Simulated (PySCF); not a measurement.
Gas-phase reaction: 2 H2CSiH2 + CH3 = (CH3)2Si + CH3SiH2

Energies from PySCF, thermal terms from the rigid-rotor harmonic-oscillator model, ideal gas at 1 bar. † marks an energy on the PBE0/def2-TZVP geometry and frequencies; other levels use their own. CCSD(T) freezes the core. 6-31G* has spherical d functions here. Open shells (unrestricted): CH3 (multiplicity 2), CH3SiH2 (multiplicity 2); the rest are closed-shell singlets. No R ln 2 is added for the mirror-image form of (CH3)2Si. H2CSiH2, (CH3)2Si, CH3SiH2: computed as isolated molecules; such fragments, hydroxides, amides, oligomers or adducts are transient or little studied in the gas. CCSD(T) isn't extrapolated to the basis-set limit; its ΔH°(298 K) is -240.0 kJ in def2-SVP and -240.2 kJ in def2-TZVPP. The harmonic model lacks anharmonicity and excited electronic states, which grow with temperature; levels with a mode under 35 cm⁻¹ are left out. Internal rotation in (CH3)2Si, CH3SiH2 is treated as a harmonic vibration of one conformer, which makes the entropy rough.

ΔH° and ΔS° at 298 K: CCSD(T)/def2-SVP† -240 kJ, -120 J/K; HF/6-31G* -262 kJ, -116 J/K; PBE0/def2-QZVP† -264 kJ, -120 J/K; PBE0/def2-TZVP -263 kJ, -120 J/K; ωB97M-V/def2-TZVP† -259 kJ, -120 J/K.

With the heat capacities included, give log10 K (1 bar) at 600, 1000, 1400, 1600, 2500 K from CCSD(T)/def2-SVP†, HF/6-31G*, PBE0/def2-QZVP†, PBE0/def2-TZVP, ωB97M-V/def2-TZVP†.


```tsv
T (K)	CCSD(T)/def2-SVP†	HF/6-31G*	PBE0/def2-QZVP†	PBE0/def2-TZVP	ωB97M-V/def2-TZVP†
600	14.6	16.7	16.6	16.6	16.2
1000	6.2	7.5	7.4	7.4	7.2
1400	2.6	3.6	3.5	3.5	3.3
1600	1.5	2.3	2.3	2.3	2.2
2500	-1.1	-0.6	-0.7	-0.7	-0.8
```
